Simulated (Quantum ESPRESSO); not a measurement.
# Quantum ESPRESSO run on Y (P6_3/mmc, 2 atoms in the cell): self-consistent single point

Computed with PBE, PSlibrary ultrasoft (PBE) pseudopotentials (plane waves; Quantum ESPRESSO 7.5).

Input:

```fortran
&CONTROL
  calculation = 'scf'
  prefix = 'run'
  outdir = './tmp'
  pseudo_dir = './'
  tprnfor = .true.
  tstress = .true.
/
&SYSTEM
  ibrav = 0
  nat = 2
  ntyp = 1
  ecutwfc = 45
  ecutrho = 315
  occupations = 'smearing'
  smearing = 'fd'
  degauss = 0.0073499
/
&ELECTRONS
  conv_thr = 1.0d-10
/
ATOMIC_SPECIES
Y     88.9058  Y.pbe-spn-rrkjus_psl.1.0.0.UPF
ATOMIC_POSITIONS {crystal}
Y     0.333333333    0.666666667    0.250000000
Y     0.666666667    0.333333333    0.750000000
K_POINTS {automatic}
10 10 6  0 0 0
CELL_PARAMETERS {angstrom}
   1.824999999    -3.160992722     0.000000000
   1.824999999     3.160992722     0.000000000
   0.000000000     0.000000000     5.730000000
```

The program printed (abridged):

```
     file Y.pbe-spn-rrkjus_psl.1.0.0.UPF: wavefunction(s)  4S renormalized
     Message from routine setup:
     using ibrav=0 with symmetry is DISCOURAGED, use correct ibrav instead
     G-vector sticks info
     --------------------
     sticks:   dense  smooth     PW     G-vecs:    dense   smooth      PW
     Sum        1039     583    169                42175    18245    2929

     bravais-lattice index     =            0
     lattice parameter (alat)  =       6.8975  a.u.
     unit-cell volume          =     446.1363 (a.u.)^3
     number of atoms/cell      =            2
     number of atomic types    =            1
     number of electrons       =        22.00
     number of Kohn-Sham states=           15
     kinetic-energy cutoff     =      45.0000  Ry
     charge density cutoff     =     315.0000  Ry
     scf convergence threshold =      1.0E-10
     mixing beta               =       0.7000
     number of iterations used =            8  plain     mixing
     Exchange-correlation= PBE
                           (   1   4   3   4   0   0   0)

     crystal axes: (cart. coord. in units of alat)
               a(1) = (   0.500000  -0.866025   0.000000 )
               a(2) = (   0.500000   0.866025   0.000000 )
               a(3) = (   0.000000   0.000000   1.569863 )

     reciprocal axes: (cart. coord. in units 2 pi/alat)
               b(1) = (  1.000000 -0.577350  0.000000 )
               b(2) = (  1.000000  0.577350 -0.000000 )
               b(3) = ( -0.000000  0.000000  0.636998 )

     ./Y.pbe-spn-rrkjus_psl.1.0.0.UPF
     Pseudo is Ultrasoft + core correction, Zval = 11.0
     Using radial grid of 1223 points,  6 beta functions with:
     Q(r) pseudized with 0 coefficients

     atomic species   valence    mass     pseudopotential
     Y                11.00    88.90580     Y ( 1.00)

     24 Sym. Ops., with inversion, found (12 have fractional translation)

   Cartesian axes

     site n.     atom                  positions (alat units)
         1        Y      tau(   1) = (   0.5000000   0.2886751   0.3924658  )
         2        Y      tau(   2) = (   0.5000000  -0.2886751   1.1773973  )

     number of k points=    56  Fermi-Dirac smearing, width (Ry)=  0.0073
                       cart. coord. in units 2pi/alat
        k(    1) = (   0.0000000   0.0000000   0.0000000), wk =   0.0033333
        k(    2) = (   0.0000000   0.0000000   0.1061664), wk =   0.0066667
        k(    3) = (   0.0000000   0.0000000   0.2123328), wk =   0.0066667
   [... 53 lines left out ...]

     Dense  grid:    42175 G-vectors     FFT dimensions: (  40,  40,  64)

     Smooth grid:    18245 G-vectors     FFT dimensions: (  30,  30,  48)

     Initial potential from superposition of free atoms

     starting charge      21.9920, renormalised to      22.0000

     Self-consistent Calculation

     iteration #  1     ecut=    45.00 Ry     beta= 0.70
     Davidson diagonalization with overlap
     ethr =  1.00E-02,  avg # of iterations =  2.0

     Threshold (ethr) on eigenvalues was too large:
     Diagonalizing with lowered threshold

     Davidson diagonalization with overlap
     ethr =  3.76E-05,  avg # of iterations =  3.8

     total energy              =    -166.99856051 Ry
     estimated scf accuracy    <       0.01275829 Ry

     iteration #  2     ecut=    45.00 Ry     beta= 0.70
     Davidson diagonalization with overlap
     ethr =  5.80E-05,  avg # of iterations =  2.0

     total energy              =    -167.00061987 Ry
     estimated scf accuracy    <       0.00054061 Ry

     iteration #  3     ecut=    45.00 Ry     beta= 0.70
     Davidson diagonalization with overlap
     ethr =  2.46E-06,  avg # of iterations =  1.8

     total energy              =    -167.00066526 Ry
     estimated scf accuracy    <       0.00003868 Ry

   [... 2 blocks of this kind left out ...]

     iteration #  6     ecut=    45.00 Ry     beta= 0.70
     Davidson diagonalization with overlap
     ethr =  1.45E-10,  avg # of iterations =  3.8

     total energy              =    -167.00067017 Ry
     estimated scf accuracy    <          1.7E-09 Ry

     iteration #  7     ecut=    45.00 Ry     beta= 0.70
     Davidson diagonalization with overlap
     ethr =  7.67E-12,  avg # of iterations =  3.3

     End of self-consistent calculation

          k = 0.0000 0.0000 0.0000 (  2309 PWs)   bands (ev):

   -33.2308 -33.1593 -13.5125 -13.0441 -13.0441 -12.9569 -12.9569 -12.9291
     4.8046   7.6104  10.2991  11.1968  11.1969  11.4883  11.7964

          k = 0.0000 0.0000 0.1062 (  2297 PWs)   bands (ev):

   -33.2261 -33.1641 -13.4754 -13.0383 -13.0383 -12.9703 -12.9628 -12.9628
     4.9835   7.4700  10.1643  11.1059  11.1060  11.3143  11.6482

   [... 54 blocks of this kind left out ...]

     the Fermi energy is     9.4442 ev

!    total energy              =    -167.00067017 Ry
     estimated scf accuracy    <          2.1E-11 Ry
     smearing contrib. (-TS)   =      -0.00894509 Ry
     internal energy E=F+TS    =    -166.99172509 Ry

     The total energy is F=E-TS. E is the sum of the following terms:
     one-electron contribution =     -42.59689015 Ry
     hartree contribution      =      26.49386782 Ry
     xc contribution           =     -35.66889778 Ry
     ewald contribution        =    -115.21980498 Ry

     convergence has been achieved in   7 iterations

     Forces acting on atoms (cartesian axes, Ry/au):

     atom    1 type  1   force =     0.00000000    0.00000000    0.00000000
     atom    2 type  1   force =     0.00000000    0.00000000    0.00000000

     Total force =     0.000000     Total SCF correction =     0.000000

          total   stress  (Ry/bohr**3)                   (kbar)     P=       -1.98
  -0.00000554  -0.00000000   0.00000000           -0.82       -0.00        0.00
  -0.00000000  -0.00000554   0.00000000           -0.00       -0.82        0.00
   0.00000000   0.00000000  -0.00002937            0.00        0.00       -4.32

   JOB DONE.
```

The run converged in 7 iterations.

The starting cell has typed, rounded lattice constants, without a prior relaxation at this level.
